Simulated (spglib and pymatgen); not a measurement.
This cell was written in a non-standard basis with a shifted origin.

```xyz
12
Lattice="-9.0175 10.4842 0.5950 3.1779 -7.1345 5.5049 -6.5794 11.6063 3.6869" Properties=species:S:1:pos:R:3 pbc="T T T"
Ag    -6.0652     6.2561     7.9599
Ag     0.6665    -2.0883     2.9692
Ba    -9.4343    11.6361     5.9533
Ba    -4.9819     3.0160     5.5707
S     -8.5506     9.9367     8.5840
S     -6.1670     8.2771     1.8851
S     -7.2081     7.3260     5.7620
S     -8.7970    10.8933     3.0095
S     -2.4096     3.0253     3.5390
S    -12.4450    16.3216     6.6269
Tb    -3.6217     4.2159     1.3519
Tb    -4.9548     7.0864     4.0722
```

### Question
What is the symmetry of this crystal? Give space group, standard cell and sites.

### Answer
Monoclinic, point group 2/m, Pearson symbol mS24; the primitive cell holds 12 atoms. Sites, in one of the equivalent choices of origin:

Space group C2/m (No. 12); a = 17.7019 Å, b = 4.0943 Å, c = 8.6337 Å, α = 90.00°, β = 103.05°, γ = 90.00°

| atom | site | symmetry | x | y | z |
|---|---|---|---|---|---|
| Ba | 4i | m | 0.1351 | 0.0000 | 0.5693 |
| Tb | 4i | m | 0.1639 | 0.0000 | 0.0817 |
| Ag | 4i | m | 0.0163 | 0.5000 | 0.2086 |
| S | 4i | m | 0.3254 | 0.0000 | 0.1303 |
| S | 4i | m | 0.1759 | 0.5000 | 0.3020 |
| S | 2d | 2/m | 0.0000 | 0.5000 | 0.5000 |
| S | 2a | 2/m | 0.0000 | 0.0000 | 0.0000 |

Coordinates from mp-1095340 of the Materials Project (computed, not measured). Analysis: spglib and pymatgen, 0.01 Å.
